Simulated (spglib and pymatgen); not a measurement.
## CaSi2: a form to analyse

A powder of CaSi₂ is tetragonal.

Simulated powder pattern, Cu Kα, λ = 1.54184 Å (kinematic, ideal powder, no thermal factors, no anomalous dispersion; the 18 strongest lines at most, above 1 %, up to 2θ = 90°):

```json
[
 {"2θ (°)": "21.89", "I/Imax (%)": "2.0"},
 {"2θ (°)": "28.85", "I/Imax (%)": "27"},
 {"2θ (°)": "32.56", "I/Imax (%)": "100"},
 {"2θ (°)": "39.47", "I/Imax (%)": "50"},
 {"2θ (°)": "42.47", "I/Imax (%)": "46"},
 {"2θ (°)": "51.98", "I/Imax (%)": "20"},
 {"2θ (°)": "52.16", "I/Imax (%)": "9.0"},
 {"2θ (°)": "59.37", "I/Imax (%)": "28"},
 {"2θ (°)": "61.63", "I/Imax (%)": "14"},
 {"2θ (°)": "69.30", "I/Imax (%)": "16"},
 {"2θ (°)": "69.45", "I/Imax (%)": "1.7"},
 {"2θ (°)": "71.46", "I/Imax (%)": "17"},
 {"2θ (°)": "75.69", "I/Imax (%)": "6.6"},
 {"2θ (°)": "77.36", "I/Imax (%)": "7.8"},
 {"2θ (°)": "81.63", "I/Imax (%)": "1.6"},
 {"2θ (°)": "84.77", "I/Imax (%)": "4.6"},
 {"2θ (°)": "84.91", "I/Imax (%)": "1.9"},
 {"2θ (°)": "86.33", "I/Imax (%)": "2.7"}
]
```

What lattice and cell parameters give these lines?

Centring I, a = 4.257 Å, b = 4.257 Å, c = 13.523 Å, α = 90.00°, β = 90.00°, γ = 90.00°. Lines: 21.89° (101), 28.85° (103), 32.56° (112), 39.47° (105), 42.47° (200), 51.98° (107), 52.16° (213), 59.37° (215), 61.63° (220), 69.30° (217), 69.45° (303), 71.46° (312), 75.69° (305), 77.36° (1 1 10), 81.63° (219), 84.77° (307), 84.91° (323), 86.33° (0 0 12). The structure behind the pattern has space group I4₁/amd, origin choice 1 (No. 141); the lines alone need not fix it.

Structure: Materials Project mp-862, relaxed with DFT. Worked out with spglib and pymatgen to 0.01 Å.
